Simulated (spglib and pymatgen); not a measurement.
**Nb5Si3 structure problem**

A powder of Nb5Si3 is tetragonal.

Simulated powder pattern, Ag Kα, λ = 0.560885 Å (kinematic, ideal powder, no thermal factors, no anomalous dispersion; the 18 strongest lines at most, above 1 %, up to 2θ = 30°):

| 2θ (°) | I/Imax (%) |
|---|---|
| 9.54 | 22 |
| 10.10 | 26 |
| 12.65 | 24 |
| 13.15 | 71 |
| 14.18 | 33 |
| 14.31 | 52 |
| 14.63 | 100 |
| 15.57 | 54 |
| 20.28 | 13 |
| 20.70 | 13 |
| 22.30 | 16 |
| 22.46 | 17 |
| 22.63 | 13 |
| 22.71 | 23 |
| 23.09 | 18 |
| 23.22 | 26 |
| 26.48 | 15 |
| 28.27 | 15 |

### Question
Index the lines and give the lattice centring and cell parameters.

### Answer
Centring I, a = 10.0727 Å, b = 10.0727 Å, c = 5.0912 Å, α = 90.00°, β = 90.00°, γ = 90.00°. Lines: 9.54° (211), 10.10° (310), 12.65° (002), 13.15° (321), 14.18° (202), 14.31° (420), 14.63° (411), 15.57° (222), 20.28° (620), 20.70° (512), 22.30° (323), 22.46° (631), 22.63° (532), 22.71° (710)+(550), 23.09° (602), 23.22° (413), 26.48° (642), 28.27° (831). The structure behind the pattern has space group I4/mcm (No. 140); the lines alone need not fix it.

The structure is the DFT-relaxed one (GGA, GGA+U or r2SCAN) of Materials Project entry mp-567996. Worked out with spglib and pymatgen to 0.01 Å.
